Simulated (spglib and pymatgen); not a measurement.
# Cr4InAgSe8 in F-43m

Space group F-43m (No. 216); a = 10.853 Å, b = 10.853 Å, c = 10.853 Å, α = 90.00°, β = 90.00°, γ = 90.00°

```tsv
atom	site	symmetry	x	y	z
Cr	16e	.3m	0.6211	0.6211	0.6211
In	4a	-43m	0.0000	0.0000	0.0000
Ag	4c	-43m	0.2500	0.2500	0.2500
Se	16e	.3m	0.8597	0.8597	0.8597
Se	16e	.3m	0.3897	0.3897	0.3897
```

### Question
How many optical modes are there at Γ, of which symmetry, and which show in IR and Raman spectra?

### Answer
Point group -43m, 14 atoms in the primitive cell, 42 modes. Γ = 3A1 + 3E + 3T1 + 8T2. Acoustic: T2. IR active: 7T2. Raman active: 3A1 + 3E + 7T2. Silent: 3T1. (Labels as in phonopy's character tables, standard setting.)

### Question
Which tensor components does the point group allow?

### Answer
| Item | Result |
|---|---|
| Point group | -43m |
| Centre of inversion | no |
| Chiral (Sohncke) group | no |
| Spontaneous polarisation | forbidden |
| Dielectric tensor | 1 independent; non-zero ε11, ε22, ε33 |
| Piezoelectric tensor | 1 independent; non-zero d14, d25, d36 |
| Elastic tensor | 3 independent; non-zero C11, C12, C13, C22, C23, C33, C44, C55, C66 |

(Cartesian frame: a along x, b in the xy plane; Voigt indices.)

Coordinates from mp-1226322 of the Materials Project (computed, not measured). Worked out with spglib and pymatgen to 0.01 Å.
